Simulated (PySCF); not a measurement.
Gas-phase reaction: 2 SbH3 + 6 N = 2 Sb + 3 N2H2

Energies from PySCF (xtb for GFN2), thermal terms from the rigid-rotor harmonic-oscillator model, ideal gas at 1 bar. † marks an energy on the PBE0/def2-TZVP geometry and frequencies; other levels use their own. MP2 and CCSD(T) freeze the core. Open shells (unrestricted): N (multiplicity 4), Sb (multiplicity 4); the rest are closed-shell singlets. GFN2 has no spin-polarisation term. B3LYP is the form with VWN-RPA correlation. Sb: scalar-relativistic def2 core potential, no spin-orbit coupling. MP2 isn't extrapolated to the basis-set limit. CCSD(T) isn't extrapolated to the basis-set limit.

```json
[
 {"level": "B3LYP/def2-TZVP†", "ΔH°(298 K), kJ": "?"},
 {"level": "BLYP/def2-TZVP†", "ΔH°(298 K), kJ": "?"},
 {"level": "CCSD(T)/def2-TZVPP†", "ΔH°(298 K), kJ": "-1822"},
 {"level": "GFN2-xTB", "ΔH°(298 K), kJ": "-3948"},
 {"level": "MP2/def2-SVP†", "ΔH°(298 K), kJ": "-1866"},
 {"level": "MP2/def2-TZVPP†", "ΔH°(298 K), kJ": "-1973"},
 {"level": "PBE/def2-TZVP†", "ΔH°(298 K), kJ": "?"},
 {"level": "PBE0/def2-SVP†", "ΔH°(298 K), kJ": "-2007"},
 {"level": "PBE0/def2-TZVP", "ΔH°(298 K), kJ": "-1990"},
 {"level": "LDA/def2-TZVP†", "ΔH°(298 K), kJ": "?"},
 {"level": "ωB97M-V/def2-TZVP†", "ΔH°(298 K), kJ": "-1996"}
]
```

Complete the blanks.


- B3LYP/def2-TZVP†, ΔH°(298 K), kJ: -1982
- BLYP/def2-TZVP†, ΔH°(298 K), kJ: -2095
- PBE/def2-TZVP†, ΔH°(298 K), kJ: -2195
- LDA/def2-TZVP†, ΔH°(298 K), kJ: -2463
